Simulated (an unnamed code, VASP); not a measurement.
# Cross-check of TiHWNClO (Ti2NCl2 MXene under W2N(OH)2 MXene, AB) between VASP and the unnamed code

Aim: how closely do two programs agree when they are given the same cell, functional and k mesh? The structure shown is the start of the unnamed-code relaxation below; VASP solves that cell, so the two are compared at the walk's first step.

Method: plane waves, with VASP 6.6.1 beside it; PBE with D3(BJ), in the unnamed code.

### Step 1. The starting structure

The cell holds 12 atoms: 2 Cl, 2 Ti, 2 N, 2 H, 2 O and 2 W. Its edges and angles: a = 3.041 Å, b = 3.041 Å, c = 61.568 Å, α = 90.0°, β = 90.0°, γ = 120.0°. Vacuum lies along c.

### Step 2. The unnamed code: relaxation, PBE with D3(BJ)

The unnamed code runs on its default PAW (the set named soft_2) files.

The two programs are compared at the cell with which this relaxation starts, whose forces are those of its first step.

Contents of input.yaml:

```yaml
crystal:
  lattice:
    - [3.041324, 0.0, 0.0]
    - [-1.520662, 2.6338638451, 0.0]
    - [0.0, 0.0, 61.5676792831]
  atoms:
    - { symbol: Cl, position: [0.3333333333, 0.6666666667, 0.3760089753] }
    - { symbol: Ti, position: [0.6666666667, 0.3333333333, 0.4041125684], spin: 1.0 }
    - { symbol: "N", position: [0.0, 0.0, 0.4235230793] }
    - { symbol: Ti, position: [0.3333333333, 0.6666666667, 0.4429335903], spin: 1.0 }
    - { symbol: Cl, position: [0.6666666667, 0.3333333333, 0.4710371833] }
    - { symbol: H, position: [0.6666666667, 0.3333333333, 0.5148913619] }
    - { symbol: O, position: [0.6666666667, 0.3333333333, 0.5308088045] }
    - { symbol: W, position: [0.0, 0.0, 0.5498693863], spin: 1.0 }
    - { symbol: "N", position: [0.3333333333, 0.6666666667, 0.5694411933] }
    - { symbol: W, position: [0.6666666667, 0.3333333333, 0.5890130002], spin: 1.0 }
    - { symbol: O, position: [0.0, 0.0, 0.6080735821] }
    - { symbol: H, position: [0.0, 0.0, 0.6239910247] }
  periodic: [true, true, false]
magnetization:
  spin_polarized: true
kpoints:
  mp_grid: { grid: [12, 12, 1] }
hamiltonian:
  xc: pbe
  dispersion: d3bj
scf:
  occupations: { method: fermi_dirac, width: 0.05 }
  convergence: { dr2_threshold: 1.0e-09 }
relax:
  f_tol: 0.004
  max_steps: 90
  cell: {}
output:
  write_potential: true
  write_density: true
  volumetric_format: npy
```

Started as:

```console
$ dft run input.yaml --threads 4 --pin off --max-ram 12288MiB --backend cpu --events-out ev --progress --plain --runs-dir out
```

Numbers of over 12 decimals in the logs are rounded to 6 here.

Log:

```text
Warning: relax.cell: scf.convergence.dr2_threshold = 1e-9 eV is looser than the 1.87953550575e-10 eV advised for a relaxation that steers and ends on the stress (1e-10 eV for each atom of the cell: 12, times the square of relax.cell.stress_2d_tol = 0.05 N/m over 25.3 Å (the atoms' height at the walk's start and 5 Å past either face), 1.979e-2 GPa, over a crystal's default 0.05). What an SCF threshold leaves in a stress goes as its square root, and in the free energy as the threshold itself, and one threshold admits the most on a small cell: [figures from the program's tests cut] Set scf.convergence.dr2_threshold to 1.87953550575e-10 eV or tighter. [rest of the remark cut]
Engine: dft, x86_64-unknown-linux-gnu
Pseudopotentials: kind: paw
Pseudopotential: Cl, paw, valence charge 7, recommended cutoff 420 eV (normal), Cl.paw
Pseudopotential: Ti, paw, valence charge 12, recommended cutoff 420 eV (normal), Ti.paw
Pseudopotential: N, paw, valence charge 5, recommended cutoff 420 eV (normal), N.paw
Pseudopotential: H, paw, valence charge 1, recommended cutoff 420 eV (normal), H.paw
Pseudopotential: O, paw, valence charge 6, recommended cutoff 420 eV (normal), O.paw
Pseudopotential: W, paw, valence charge 14, recommended cutoff 420 eV (normal), W.paw
Functional definition: PBE
  parameter kappa = 0.804
  parameter beta = 0.066725
  exchange = pbe_x(kappa = kappa, mu = beta*pi^2/3)
  correlation = pbe_c(beta = beta)
Crystal: 12 atoms, lattice volume = 493.184 Å³
Basis set: ecut = 420 eV, 9577 PW (Γ), exchange–correlation on 48×48×864 points (8 copies of the dense FFT grid, shifted against one another)
Bands: 59, of which v1, the nominal top of the filled ones, is band 45 counted from 1 (44 counted from 0)
Symmetry: 6 space group operations
Space group: P3m1 (ITA 156), of the structure as read, at distance tolerance 7.9e-5 Å
Magnetic group: BNS 156.49 (UNI 1279), of the structure as read, at distance tolerance 7.9e-5 Å
k-points: 19 of 144 (time reversal used)
Non-local potential: Cl, projectors of the file, l = 0: 2, l = 1: 2, l = 2: 2
Non-local potential: Ti, projectors of the file, l = 0: 3, l = 1: 2, l = 2: 3, l = 3: 1
Non-local potential: N, projectors of the file, l = 0: 2, l = 1: 2, l = 2: 1
Non-local potential: H, projectors of the file, l = 0: 2, l = 1: 1
Non-local potential: O, projectors of the file, l = 0: 2, l = 1: 2, l = 2: 1
Non-local potential: W, projectors of the file, l = 0: 3, l = 1: 2, l = 2: 2, l = 3: 1
PAW form: soft (Blöchl's): semilocal exchange-correlation on the pseudo side does not see the compensation charge
PAW one-centre angular grid: Cl, 110 points (default); XC on 64 Gauss nodes
PAW one-centre angular grid: Ti, 590 points (default); XC on 64 Gauss nodes
PAW one-centre angular grid: N, 110 points (default); XC on 64 Gauss nodes
PAW one-centre angular grid: H, 110 points (default); XC on 64 Gauss nodes
PAW one-centre angular grid: O, 110 points (default); XC on 64 Gauss nodes
PAW one-centre angular grid: W, 590 points (default); XC on 64 Gauss nodes
Starting moments: Σ|m| = 4 μB on 4 of 12 sites
Initial wavefunctions: pseudopotential atomic-orbital guess
Functional: x = pbe(κ = 0.804, μ = 0.219515), c = pbe(β = 0.066725)
SCF iter   1: F=—  HF=-29877.780402 eV  |F-HF|=—  |Δ(HF+E_count)|=         —  Δρ=3.61e-2 (↑3.61e-2 ↓3.25e-2)  dr2=9.91e1  dr2_m=2.62e-1  M=2.496 μB ∫|m|=2.574 μB  β_m=0.30  ethr=3.10e-3  ⟨swp⟩=15.6  Hψ=15913  notcnv=0  defer=3
Mixer restart at iter 1: flushing history
preconditioner: auto → LDOS  [metal: Δε(μ)=0.014 eV  Ē_g=10.563 eV  σ=0.050 eV  W_gap=0.07  n_scr=40 (ndim 8)  ℏωp=12.3 eV  f_vac=0.705  D(μ)=6.27/eV (n_scr^D=28)]
spin=Collinear: LDOS preconditioning applied to the charge; magnetization (m = ρ↑ − ρ↓) channel mixes plain (no charge-response kernel on spin).
SCF iter   2: F=—  HF=-29872.399118 eV  |F-HF|=—  |Δ(HF+E_count)|=    5.38e0  Δρ=2.31e-2 (↑2.31e-2 ↓2.00e-2)  dr2=3.73e1  dr2_m=1.91e-1  M=2.200 μB ∫|m|=2.279 μB  β_m=0.50  ethr=3.10e-3  ⟨swp⟩=4.2  Hψ=4935  notcnv=0  defer=115
SCF iter   3: F=—  HF=-29870.291355 eV  |F-HF|=—  |Δ(HF+E_count)|=    2.11e0  Δρ=9.94e-3 (↑9.94e-3 ↓5.76e-3)  dr2=6.37e1  dr2_m=8.25e-2  M=1.370 μB ∫|m|=1.537 μB  β_m=0.61  ethr=3.10e-3  ⟨swp⟩=9.9  Hψ=9032  notcnv=2  defer=179
[...]
WARN: The output density's exchange-correlation potential varies sharply where the density is thin. Do not read a vacuum level from v_tot or v_xc, or from such a field of the output density. On a cell that repeats whose density bears no net charge and no dipole along the vacuum's axis use v_es (v_loc + v_h of the components); under efield.dipole_correction with no amplitude use v_es + v_field, which holds any externa [...]
SCF converged after 5 iterations
Magnetization: 0.0000 μB (45.0000 up, 45.0000 down)
Absolute magnetization: 0.0000 μB (∫|ρ↑−ρ↓|, with the PAW one-centre terms)
Spin contamination: 0.0000 ħ² per cell (⟨S²⟩ above its minimum at these occupations)
Per-site moments (μB) at R_I (Å): [(1.3958899041610347e-9, 1.007418), (-2.7411970792354272e-8, 0.844229), (1.1459146952009817e-8, 0.841417), (-2.6842407158883413e-8, 0.841417), (6.940661772166109e-10, 0.873886), (-2.0742717783797842e-10, 0.407815), (5.7116662202464495e-9, 0.407815), (6.864615549386674e-8, 0.907440), (1.045750352994826e-9, 0.918021), (1.0576486359697332e-7, 0.914200), (2.648750926161501e-8, 0.406947), (1.894651294410102e-8, 0.406947)]
Free energy (F): -29871.146028 eV
Harris-Foulkes:  -29871.146028 eV  (|F-HF|=2.26e-10)
Internal energy: -29871.107733 eV  (E = F + TS)
E sigma→0 (E₀):  -29871.126881 eV
Entropy (-TS):   -0.038295 eV (-3.191 meV/atom)
Fermi energy:    -3.251170 eV
--- Per-component energies (eV) ---
  E_band       = -2188.430658
  E_kinetic    = 2425.387242
  E_local      = -956759.085632  (includes V_loc(G=0)·N_el)
  E_nonlocal   = 266.023196
  E_hartree    = 476956.890536
  E_xc         = -1232.350926
  E_vxc        = -1335.275375  (∫ρ·V_xc dr)
  E_paw        = -21112.562672  (= ΣΔE_a)
  E_vpaw       = -699.263705  (= ΣTr[D̂ρ^β])
  E_aug_tail   = 0.002987  (compensation charges beyond the density's cutoff)
  E_ewald      = 469587.977593
  E_disp       = -3.390057  (pairwise vdW)
  E_smearing   = -0.038295  (= −TS)
  E_closure    = 0.000000  (closes the sum)
  Σ components = -29871.146028   (vs F -29871.146028, Δ=0.00e0)
--- Forces (eV/Å), atoms counted from 1 ---
  atom   1  Cl    -0.00000000     0.00000000    -0.00079534
  atom   2  Ti     0.00000000     0.00000000     0.00056214
  atom   3  N      0.00000000     0.00000000    -0.00019051
  atom   4  Ti     0.00000000     0.00000000    -0.00062861
  atom   5  Cl     0.00000000     0.00000000     0.00077460
  atom   6  H     -0.00000000     0.00000000    -0.00060363
  atom   7  O      0.00000000     0.00000000    -0.00178925
  atom   8  W      0.00000000     0.00000000     0.00353839
  atom   9  N      0.00000000     0.00000000     0.00061426
  atom  10  W      0.00000000     0.00000000    -0.00205930
  atom  11  O     -0.00000000     0.00000000     0.00046892
  atom  12  H      0.00000000     0.00000000     0.00011020
  max |Σ_I F_I| component: 1.85e-6 eV/Å
--- 2D stress c σ (N/m, compression-positive) ---
        0.012329      -0.000000      -0.000000
        0.000000       0.012329      -0.000000
       -0.000000      -0.000000       0.000000
  P = ½ c Tr σ = 0.0123 N/m
--- Band table (eV; the first three rows and the last of 38) ---
  k-point 0 ↑: bands = [... 41 lower, -4.5384, -4.5384, -4.2720, -4.1402, -3.6676, -3.6676, -3.4313, -3.4271, ... 10 higher]
  k-point 1 ↑: bands = [... 41 lower, -4.8543, -4.3707, -4.1281, -4.0587, -3.7889, -3.5747, -3.5211, -3.2981, ... 10 higher]
  k-point 2 ↑: bands = [... 41 lower, -5.2820, -4.5560, -4.0212, -3.8923, -3.7761, -3.6040, -3.1545, -2.9078, ... 10 higher]
  k-point 18 ↓: bands = [... 41 lower, -3.7009, -3.6866, -3.5395, -3.1860, -3.0734, -2.9527, -2.3104, -2.2820, ... 10 higher]
  the weakly bound empty levels are not read free of the cell's end (no_gap_told)
--- Relaxed structure (10 steps of the walk, 9 accepted, 2 SCFs on fresh bases) ---
  F+E_penalty+E_count = -29871.14602836 eV   max|allowed force component| = 3.538e-3 eV/Å   (the final SCF, on the basis selected at the relaxed cell)
  cell:  # Å, volume = 466.1191 Å³
    - [2.956696, 0, 0]
    - [-1.478348, 2.560574, 0]
    - [0, 0, 61.5676792831]
  atoms:
    - { symbol: Cl, position: [0.333333, 0.666667, 0.377990] }
    - { symbol: Ti, position: [0.666667, 0.333333, 0.406358] }
    - { symbol: N, position: [-1.7989724937609864e-17, -1.8503717076813353e-17, 0.424695] }
    - { symbol: Ti, position: [0.333333, 0.666667, 0.442831] }
    - { symbol: Cl, position: [0.666667, 0.333333, 0.472029] }
    - { symbol: H, position: [0.666667, 0.333333, 0.506438] }
    - { symbol: O, position: [0.666667, 0.333333, 0.522496] }
    - { symbol: W, position: [-1.7989724937611854e-17, -1.8503717076817334e-17, 0.545033] }
    - { symbol: N, position: [0.333333, 0.666667, 0.568580] }
    - { symbol: W, position: [0.666667, 0.333333, 0.591773] }
    - { symbol: O, position: [-1.798972493761186e-17, -1.8503717076817343e-17, 0.614729] }
    - { symbol: H, position: [-1.7989724937611657e-17, -1.8503717076816943e-17, 0.630753] }
```

Wall time 4.1 min (4 threads of Intel Xeon 6975P-C (Granite Rapids), shared host); peak memory 1.7 GiB.

Reading the cycles: dr2 is the Hartree energy of the density residual (eV), the measure of convergence; HF is the Harris–Foulkes estimate of the energy, which meets the free energy F at convergence.

[end of part 1 of 2]

[Lines on the potential files, build, host, timing and source positions are cut from VASP's logs without a mark.]

[Logs are printed without paths, hosts, clocks, repeated set-up lines and the standing remarks that a program may print on its own settings, such as how far it seeks lower states.]

[Hosts, paths, dates, database ids (printed as entryN), source tags and the programs' standing remarks are cut or masked in the printed files.]

[VASP runs that did not converge can be left out without a line of their own.]
